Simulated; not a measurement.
# Al2Te2 monolayer in a perpendicular field, part 2 of 2

What dipole does a perpendicular field induce in the Al2Te2 monolayer, and does the gap follow? A positive field points along +c.

Plane-wave DFT, PBE-D3(BJ), built-in PAW.

So far, gap on the k-mesh (eV): step 2 (relaxation) 1.90.

**3. Atoms held, field 0**

A sawtooth potential applies the field, turning back in the middle of the vacuum. With the dipole correction the typed value is the field outside the slab. The induced dipole is small, so the SCF threshold is tight.

The cell differs from the one that the last finished run ended in (c 40.397 → 23.129 Å).

Input file input.yaml:

```yaml
crystal:
  lattice:
    - [4.0641823936, 0.0, 0.0]
    - [-2.0320911968, 3.5196851985, 0.0]
    - [0.0, 0.0, 23.1288493497]
  atoms:
    - { symbol: Te, position: [0.3333333333, 0.6666666667, 0.3891244162] }
    - { symbol: Al, position: [0.0, 0.0, 0.4448688714] }
    - { symbol: Al, position: [0.0, 0.0, 0.5551311286] }
    - { symbol: Te, position: [0.3333333333, 0.6666666667, 0.6108755838] }
kpoints:
  mp_grid: { grid: [12, 12, 1] }
  band_path:
    path: [[0, 0, 0], [0.5, 0, 0], [0.33333333, 0.33333333, 0], [0, 0, 0]]
    npoints: 16
hamiltonian:
  xc: pbe
  dispersion: d3bj
scf:
  occupations: { method: fermi_dirac, width: 0.02585 }
  convergence: { dr2_threshold: 1.0e-10 }
efield:
  axis: 3
  dipole_correction: true
  ramp_position: 0.97
  ramp_width: 0.06
  amplitude: 0
output:
  dos: { projected: true, e_range: [-6, 5] }
  write_potential: true
  write_density: true
  volumetric_format: npy
  elf: true
```

On the command line:

```console
$ dft run input.yaml --threads 2 --pin off --max-ram 3072MiB --backend cpu --events-out ev --progress --plain --runs-dir out
```

Numbers of over 12 decimals in the logs are rounded to 6 here.

What it wrote:

```text
[...]
Crystal: 4 atoms, lattice volume = 330.850 Å³
Basis set: ecut = 420 eV, 6461 PW (Γ)
Bands: 23, of which v1, the nominal top of the filled ones, is band 19 counted from 1 (18 counted from 0)
Symmetry: 6 space group operations
k-points: 19 of 144 (time reversal used)
[...]
SCF iter   1: F=—  HF=-15037.368664 eV  |F-HF|=—  |Δ(HF+E_count)|=         —  Δρ=1.21e-3  dr2=1.89e-2  ethr=1.77e-3  p=0.000 e·Å  D=5.77e-14 V/Å  ΔV_dip=-0.00 eV  dr2_dipole=2.12e-8  V_vac-E_F(+/−)=4.27/4.27 eV  ⟨swp⟩=9.3  Hψ=2602  notcnv=0
efield: sawtooth ramp at fractional position 0.9700 (set: `efield.ramp_position`, or a place that a band, a saddle search or an elastic batch's reference lends), width 0.0600; the density the first Hamiltonian is built on has a dipole p = 0.000 e·Å; the dipole correction subtracts the counter field D = 5.77e-14 V/Å, which shifts the + side's vacuum level by -0.00 eV against the − side's; the planar-averaged density in the ramp window peaks in size at 4.1e-6 e/Å³
[...]
SCF iter   2: F=—  HF=-15037.367830 eV  |F-HF|=—  |Δ(HF+E_count)|=   8.34e-4  Δρ=6.51e-4  dr2=3.83e-3  ethr=4.98e-5  p=0.000 e·Å  D=3.48e-5 V/Å  ΔV_dip=-0.00 eV  dr2_dipole=5.84e-8  V_vac-E_F(+/−)=4.41/4.41 eV  ⟨swp⟩=4.1  Hψ=1169  notcnv=0
[...]
SCF iter  10: F=-15037.367971 eV  HF=-15037.367971 eV  |F-HF|=7.28e-12  |Δ(HF+E_count)|=  6.88e-10  Δρ=5.47e-8  dr2=1.12e-11  ethr=1.00e-12  p=0.000 e·Å  D=6.11e-8 V/Å  ΔV_dip=-0.00 eV  dr2_dipole=1.50e-13  V_vac-E_F(+/−)=4.41/4.41 eV  ⟨swp⟩=4.1  Hψ=1278  notcnv=0
SCF 1 converged in 10 iterations: F = -15037.367971 eV  dr2 = 1.12e-11
[...]
NSCF: frozen V_eff on 49 k-points
efield: sawtooth ramp at fractional position 0.9700 (kept from the solve that this one continues, or follows in the run), width 0.0600; the density the first Hamiltonian is built on has a dipole p = 0.000 e·Å; the dipole correction subtracts the counter field D = 6.11e-8 V/Å, which shifts the + side's vacuum level by -0.00 eV against the − side's; the planar-averaged density in the ramp window peaks in size at 3.8e-6 e/Å³
WARN: The output density's exchange-correlation potential varies sharply where the density is thin. Do not read a vacuum level from v_tot or v_xc, or from such a field of the output density. On a cell that repeats whose density bears no net charge and no dipole along the vacuum's axis use v_es (v_loc + v_h of the components); under efield.dipole_correction with no amplitude use v_es + v_field, which holds any externa [...]
SCF converged after 10 iterations
Free energy (F): -15037.367971 eV
[...]
Internal energy: -15037.367971 eV  (E = F + TS)
E sigma→0 (E₀):  -15037.367971 eV
Fermi energy:    -0.386116 eV
Dipole field:    D = -0.000000 V/Å  (p = -0.000001 e·Å, saw-weighted, corrected)
Work function:   Φ+ = 4.4135 eV   Φ− = 4.4135 eV
Levels:          The Fermi level and band energies are counted from a zero that moves with the ramp; work functions are not
[...]
--- Band table (eV; the first three rows and the last of 19) ---
  k-point 0: bands = [... 15 lower, -1.7534, -1.6328, -1.6328, -1.4455, 1.3379, 1.6350, 2.4768, 2.4768]
  k-point 1: bands = [... 15 lower, -2.1436, -1.8711, -1.7401, -1.3694, 1.7571, 1.9073, 2.4066, 2.6213]
  k-point 2: bands = [... 15 lower, -3.0058, -2.1530, -2.0020, -1.3632, 1.4731, 2.0412, 2.9086, 3.0622]
  k-point 18: bands = [... 15 lower, -4.5582, -3.2184, -2.6650, -2.5044, 0.5665, 1.9337, 2.7062, 3.3319]
```

It took 15 s on 2 threads of Arm Neoverse V1, shared host; peak memory 0.56 GiB; 29 s of CPU time.

This step gave:

| Property | Result |
| --- | --- |
| dipole along the normal | -6.29e-7 e·Å |
| gap along the path | 1.902 eV |
| smallest direct gap along the path | 2.443 eV |
| ionisation energy, upper face | 5.375 eV |
| electron affinity, upper face | 3.473 eV |
| gap, the smaller of path and mesh | 1.902 eV |

Running mean over a fixed 2.7 Å (it still follows the layers) of the planar mean; the ramp of the sawtooth is left out. Table of electron's electrostatic potential energy less the Fermi level by z:

z (Å), electron's electrostatic potential energy less the Fermi level (eV) and a bar from the least value:
```
      3.5       4.41 ##############################
      4.0       4.41 ##############################
      4.5       4.41 ##############################
      5.0       4.41 ##############################
      5.5       4.40 ##############################
      6.0       4.34 ##############################
      6.5       4.12 #############################
      7.0       3.32 #########################
      7.5       2.31 #####################
      8.0       1.34 #################
      8.5      -0.41 #########
      9.0      -1.84 ###
      9.5      -2.60 
     10.0      -2.25 #
     10.5      -1.84 ###
     11.0      -1.28 ######
     11.5      -0.80 ########
     12.0      -1.09 ######
     12.5      -1.73 ####
     13.0      -2.11 ##
     13.5      -2.60 
     14.0      -2.12 ##
     14.5      -0.84 ########
     15.0       0.94 ###############
     15.5       2.11 ####################
     16.0       3.02 ########################
     16.5       3.99 ############################
     17.0       4.31 ##############################
     17.5       4.39 ##############################
     18.0       4.41 ##############################
     18.5       4.41 ##############################
     19.0       4.41 ##############################
     19.5       4.41 ##############################
     20.0       4.41 ##############################
```

The density of states has structure finer than the step of the table below, so its rows give means over 0.2 eV, whole bins alone (the curve runs from -6 to 2.55 eV). Peaks (eV: height): -5.75: 8.55, -5.64: 5.64, -3.77: 11.0, -2.83: 6.90, -2.36: 8.67, -2.11: 13.9, -0.98: 10.3.

The density of states by energy, zero at the Fermi level of the run, which the smearing sets inside the gap; means over each step:

| energy (eV) | density of states (states/eV a cell) |
| --- | --- |
| -5.8 | 4.99 |
| -5.6 | 2.43 |
| -5.4 | 1.00 |
| -5.2 | 0.781 |
| -5.0 | 0.593 |
| -4.8 | 0.546 |
| -4.6 | 0.477 |
| -4.4 | 0.627 |
| -4.2 | 1.04 |
| -4.0 | 1.64 |
| -3.8 | 5.94 |
| -3.6 | 2.33 |
| -3.4 | 1.43 |
| -3.2 | 2.53 |
| -3.0 | 3.28 |
| -2.8 | 5.27 |
| -2.6 | 3.76 |
| -2.4 | 5.78 |
| -2.2 | 4.94 |
| -2.0 | 3.99 |
| -1.8 | 2.69 |
| -1.6 | 2.29 |
| -1.4 | 1.86 |
| -1.2 | 1.36 |
| -1.0 | 2.74 |
| -0.8 | 0 |
| -0.6 | 0 |
| -0.4 | 0 |
| -0.2 | 0 |
| 0.0 | 0 |
| 0.2 | 0 |
| 0.4 | 0 |
| 0.6 | 0 |
| 0.8 | 0 |
| 1.0 | 1.06 |
| 1.2 | 2.65 |
| 1.4 | 2.70 |
| 1.6 | 2.20 |
| 1.8 | 2.20 |
| 2.0 | 2.02 |
| 2.2 | 2.89 |
| 2.4 | 2.45 |

Projected DOS per atom over height of the atomic layer and energy from the Fermi level. Layers: Te Al Al Te from below.

Values in states/eV, 22 rows by 4 columns, each cell a mean:
```
0.42 0.80 0.80 0.42
0.34 0.66 0.66 0.34
0.38 0.65 0.65 0.38
0.45 0.65 0.65 0.45
0.02 0.03 0.03 0.02
0.00 0.00 0.00 0.00
0.00 0.00 0.00 0.00
0.00 0.00 0.00 0.00
0.00 0.00 0.00 0.00
0.66 0.35 0.35 0.66
0.72 0.34 0.34 0.72
1.03 0.66 0.66 1.03
2.01 0.48 0.48 2.01
1.68 0.49 0.49 1.68
1.05 0.46 0.46 1.05
0.58 0.32 0.32 0.58
1.30 0.78 0.78 1.30
0.29 0.17 0.17 0.29
0.16 0.09 0.09 0.16
0.19 0.12 0.12 0.19
0.38 0.29 0.29 0.38
0.78 0.97 0.97 0.78
```
Columns: height of the atomic layer (Å) from 9 to 14.1 (not evenly spaced); rows upwards: energy from the Fermi level (eV) from -5.96 to 2.5.

Electronic bands along the path, in eV, zero at the Fermi level of the run, which the smearing sets inside the gap:

| point | band 16 | band 17 | band 18 | band 19 | band 20 | band 21 | band 22 | band 23 |
| --- | --- | --- | --- | --- | --- | --- | --- | --- |
| Γ | -1.37 | -1.25 | -1.25 | -1.06 | 1.72 | 2.02 | 2.86 | 2.86 |
| halfway | -2.91 | -2.09 | -1.92 | -1.10 | 1.37 | 2.10 | 3.30 | 3.46 |
| M | -2.60 | -2.41 | -2.37 | -2.12 | 0.94 | 1.29 | 2.53 | 2.57 |
| halfway | -3.41 | -3.06 | -2.23 | -2.11 | 1.32 | 2.02 | 2.88 | 3.48 |
| K | -4.17 | -2.83 | -2.28 | -2.12 | 0.95 | 2.32 | 3.09 | 3.72 |
| halfway | -2.80 | -2.77 | -2.52 | -1.14 | 1.95 | 2.69 | 2.85 | 3.92 |
| Γ | -1.37 | -1.25 | -1.25 | -1.06 | 1.72 | 2.02 | 2.86 | 2.86 |

ELF in the ca plane at fractional y = 0.667, with atoms of Te within 0.2 Å of it. It is the smooth field of the valence electrons, not physical close to the nuclei.

Values, 6 rows by 16 columns, each cell a mean:
```
0.00 0.00 0.00 0.00 0.00 0.02 0.12 0.31 0.42 0.45 0.50 0.40 0.35 0.15 0.04 0.00
0.00 0.00 0.00 0.00 0.01 0.07 0.26 0.44 0.51 0.40 0.44 0.47 0.48 0.30 0.10 0.01
0.00 0.00 0.00 0.00 0.07 0.47 0.71 0.51 0.63 0.23 0.17 0.60 0.51 0.68 0.56 0.11
0.00 0.00 0.00 0.01 0.16 0.68 0.66 0.09 0.45 0.20 0.11 0.49 0.11 0.52 0.76 0.25
0.00 0.00 0.00 0.01 0.14 0.65 0.68 0.18 0.50 0.20 0.12 0.52 0.20 0.57 0.73 0.22
0.00 0.00 0.00 0.00 0.04 0.34 0.66 0.59 0.66 0.27 0.23 0.61 0.60 0.66 0.43 0.07
```
Columns run along c (16.0 Å, from fractional 0.07 to 0.76 of the cell), rows up along a (4.1 Å). Atoms in or near the plane, at fractional coordinates: Te at (0.39, 0.33), Te at (0.61, 0.33).

Electrostatic potential energy in the ca plane at fractional y = 0.667, with atoms of Te within 0.2 Å of it. With pseudopotentials it is smooth inside the atoms' cores, unlike the true potential.

Ten even steps from '0' (-19 eV) to '9' (5 eV), each cell a mean:
```
99999999999999999988877667788766778888999999
99999999999999999998887666788766678889999999
99999999999999999988877667788766778888999999
99999999999999999887667777888877766678999999
99999999999999998852014678888887520136899999
99999999999999998613650478899886126513799999
99999999999999998418993278999885089951789999
99999999999999998418994178999885089951789999
99999999999999998614860478899886137713789999
99999999999999998751003678888887510026899999
99999999999999999876666777888877765678899999
```
Columns run along c (16.0 Å, from fractional 0.07 to 0.76 of the cell; values clipped at the 3rd and 97th percentile), rows up along a (4.1 Å). Atoms in or near the plane, at fractional coordinates: Te at (0.39, 0.33), Te at (0.61, 0.33).

Valence density in the ca plane at fractional y = 0.667, with atoms of Te within 0.2 Å of it. It is the smooth field of the valence electrons, not physical close to the nuclei.

Values in units of 1e0 e/Å³, 6 rows by 16 columns, each cell a mean:
```
0.0 0.0 0.0 0.0 0.0 0.0 0.0 0.1 0.1 0.1 0.1 0.1 0.1 0.0 0.0 0.0
0.0 0.0 0.0 0.0 0.0 0.0 0.0 0.2 0.2 0.1 0.1 0.1 0.2 0.1 0.0 0.0
0.0 0.0 0.0 0.0 0.0 0.0 0.2 1.0 0.3 0.1 0.1 0.3 1.0 0.4 0.0 0.0
0.0 0.0 0.0 0.0 0.0 0.0 0.9 9.6 1.1 0.1 0.0 0.5 9.0 2.0 0.1 0.0
0.0 0.0 0.0 0.0 0.0 0.0 0.6 6.4 0.8 0.1 0.0 0.4 6.0 1.4 0.1 0.0
0.0 0.0 0.0 0.0 0.0 0.0 0.2 0.5 0.3 0.1 0.1 0.2 0.5 0.2 0.0 0.0
```
Columns run along c (16.0 Å, from fractional 0.07 to 0.76 of the cell), rows up along a (4.1 Å). Atoms in or near the plane, at fractional coordinates: Te at (0.39, 0.33), Te at (0.61, 0.33).

The gap is 1.90 eV, with the valence edge 5.38 eV and the conduction edge 3.47 eV under the upper vacuum level. Spin-orbit coupling, left out in this run, matters for the bands of elements this heavy.

**4. Single point, field 0.1 V/Å**

input.yaml: that of step 3 with these lines changed.

```diff
@@ -26,5 +26,4 @@
   ramp_width: 0.06
-  amplitude: 0
+  amplitude: 0.1
 output:
-  dos: { projected: true, e_range: [-6, 5] }
   write_potential: true
@@ -32,2 +31 @@
   volumetric_format: npy
-  elf: true
```

What it wrote:

```text
[...]
Crystal: 4 atoms, lattice volume = 330.850 Å³
Basis set: ecut = 420 eV, 6461 PW (Γ)
Bands: 23, of which v1, the nominal top of the filled ones, is band 19 counted from 1 (18 counted from 0)
Symmetry: 6 space group operations
k-points: 19 of 144 (time reversal used)
[...]
--- Band table (eV; the first three rows and the last of 19) ---
  k-point 0: bands = [... 15 lower, -1.7579, -1.6295, -1.6295, -1.4461, 1.3352, 1.6358, 2.4759, 2.4759]
  k-point 1: bands = [... 15 lower, -2.1409, -1.8753, -1.7371, -1.3700, 1.7534, 1.9084, 2.4054, 2.6205]
  k-point 2: bands = [... 15 lower, -3.0040, -2.1567, -1.9995, -1.3637, 1.4717, 2.0404, 2.9078, 3.0535]
  k-point 18: bands = [... 15 lower, -4.5570, -3.2200, -2.6656, -2.5040, 0.5658, 1.9328, 2.7054, 3.3309]
[key lines of the parts left out:]
SCF converged after 12 iterations
Free energy (F): -15037.370890 eV
Fermi energy:    -0.386927 eV
Dipole field:    D = 0.031941 V/Å  (p = 0.058402 e·Å, saw-weighted, corrected)
```

Run time: 16 s. Hardware: 2 threads; peak memory 0.53 GiB; 31 s of CPU time.

The dipole is 0.0584 e·Å, and the gap 1.902 eV.

**5. Single point, field -0.1 V/Å**

input.yaml: that of step 4 with these lines changed.

```diff
@@ -26,3 +26,3 @@
   ramp_width: 0.06
-  amplitude: 0.1
+  amplitude: -0.1
 output:
```

What it wrote:

```text
[...]
Crystal: 4 atoms, lattice volume = 330.850 Å³
Basis set: ecut = 420 eV, 6461 PW (Γ)
Bands: 23, of which v1, the nominal top of the filled ones, is band 19 counted from 1 (18 counted from 0)
Symmetry: 6 space group operations
k-points: 19 of 144 (time reversal used)
[...]
--- Band table (eV; the first three rows and the last of 19) ---
  k-point 0: bands = [... 15 lower, -1.7579, -1.6295, -1.6295, -1.4461, 1.3352, 1.6358, 2.4759, 2.4759]
  k-point 1: bands = [... 15 lower, -2.1409, -1.8753, -1.7371, -1.3700, 1.7534, 1.9084, 2.4054, 2.6205]
  k-point 2: bands = [... 15 lower, -3.0040, -2.1567, -1.9995, -1.3637, 1.4717, 2.0404, 2.9078, 3.0535]
  k-point 18: bands = [... 15 lower, -4.5570, -3.2200, -2.6656, -2.5040, 0.5658, 1.9328, 2.7054, 3.3309]
[key lines of the parts left out:]
SCF converged after 12 iterations
Free energy (F): -15037.370890 eV
Fermi energy:    -0.386927 eV
Dipole field:    D = -0.031941 V/Å  (p = -0.058402 e·Å, saw-weighted, corrected)
```

Elapsed: 16 s, on 2 threads; peak memory 0.53 GiB.

The dipole is -0.0584 e·Å, and the gap 1.902 eV.

**6. Response, atoms held**

This step: plane-wave DFT, PBE-D3(BJ), built-in PAW; response to a field along the normal, atoms held.

The dipoles give the slope, and the difference of two potentials shows where the field is screened.

This step gave:

- equivalent conductor thickness p/(ε₀AE): 7.388 Å
- distance between the outer atoms: 5.129 Å

Dipole of the cell against applied field:

| applied field (V/Å) | dipole of the cell (e·Å) |
| --- | --- |
| -0.1000 | -0.0584 |
| 0.0000 | -6.3e-7 |
| 0.1000 | 0.0584 |

Local field over the applied field, running mean. From the potentials at -0.1 and 0.1 V/Å; running mean over 2.5 Å. Table of local field over applied field by z:

| z (Å) | local field over applied field |
| --- | --- |
| 4.5 | 0.997 |
| 5.0 | 0.991 |
| 5.5 | 0.977 |
| 6.0 | 0.942 |
| 6.5 | 0.866 |
| 7.0 | 0.734 |
| 7.5 | 0.567 |
| 8.0 | 0.389 |
| 8.5 | 0.224 |
| 9.0 | 0.109 |
| 9.5 | 0.0702 |
| 10.0 | 0.0744 |
| 10.5 | 0.0912 |
| 11.0 | 0.121 |
| 11.5 | 0.144 |
| 12.0 | 0.129 |
| 12.5 | 0.0976 |
| 13.0 | 0.0776 |
| 13.5 | 0.0693 |
| 14.0 | 0.0916 |
| 14.5 | 0.188 |
| 15.0 | 0.344 |
| 15.5 | 0.521 |
| 16.0 | 0.693 |
| 16.5 | 0.837 |
| 17.0 | 0.927 |
| 17.5 | 0.971 |
| 18.0 | 0.989 |
| 18.5 | 0.996 |
| 19.0 | 0.999 |

Electrons, planar mean, per unit field. The induced electron density by z:

| z (Å) | induced electron density (e/Å³ per V/Å) |
| --- | --- |
| 4.5 | 1.3e-5 |
| 5.0 | 3.9e-5 |
| 5.5 | 1.1e-4 |
| 6.0 | 2.9e-4 |
| 6.5 | 7.2e-4 |
| 7.0 | 0.00164 |
| 7.5 | 0.00297 |
| 8.0 | 0.00310 |
| 8.5 | 0.00130 |
| 9.0 | 8.1e-4 |
| 9.5 | 1.6e-4 |
| 10.0 | -0.00109 |
| 10.5 | -9.7e-4 |
| 11.0 | 5.2e-4 |
| 11.5 | 1.4e-4 |
| 12.0 | -6.4e-4 |
| 12.5 | 5.6e-4 |
| 13.0 | 0.00134 |
| 13.5 | 4.4e-5 |
| 14.0 | -5.8e-4 |
| 14.5 | -0.00114 |
| 15.0 | -0.00267 |
| 15.5 | -0.00322 |
| 16.0 | -0.00196 |
| 16.5 | -9.0e-4 |
| 17.0 | -3.7e-4 |
| 17.5 | -1.4e-4 |
| 18.0 | -5.1e-5 |
| 18.5 | -1.8e-5 |
| 19.0 | -6.0e-6 |

The smaller of the gaps on the path and on the k-mesh, counted as 0 under 0.03 eV. The gap stays at 1.90 eV for applied field from -0.1 to 0.1 V/Å.

By hand: between -0.1 and 0.1 V/Å the dipole changes by 0.1168 e·Å, a slope of 0.5840 e·Å²/V. A perfect conductor of thickness t has p = ε₀AEt, so t = 180.95 × 0.5840 / 14.305 = 7.39 Å (e/ε₀ = 180.95 V·Å, A in Å²).

The induced dipole is that of a conductor 7.39 Å thick.

**7. Results**

| Quantity | Value |
| --- | --- |
| gap without field | 1.90 eV |
| ionisation energy, upper face | 5.38 eV |
| electron affinity, upper face | 3.47 eV |
| equivalent conductor thickness, atoms held | 7.39 Å |

**Reading.** The induced dipole equals that of a perfect conductor 7.39 Å thick, while the outer atoms lie 5.13 Å apart; an out-of-plane ε follows only once a thickness t is chosen, by 1 − 1/ε = 7.39 Å / t. The gap stays within 0.01 eV of 1.90 eV over the fields run, up to 0.1 V/Å in size. Semilocal functionals give gaps that are too small, and excitons are not included. Spin-orbit coupling is left out, which matters for the bands of elements this heavy.

[Logs are printed without paths, hosts, clocks, repeated set-up lines and the standing remarks that a program may print on its own settings, such as how far it seeks lower states.]

[Hosts, paths, dates, database ids (printed as entryN), source tags and the programs' standing remarks are cut or masked in the printed files.]

[Maps of the electrostatic potential energy from the program leave out the sawtooth potential of an applied field or a dipole correction, so their vacuum need not be flat; planar profiles and work functions include it.]

[The density of states shown here was stored with 400 of the rows of the run's finer table, so its peaks can read low, often by over a quarter, or be missed, and its means over a window can be off by a tenth or more.]
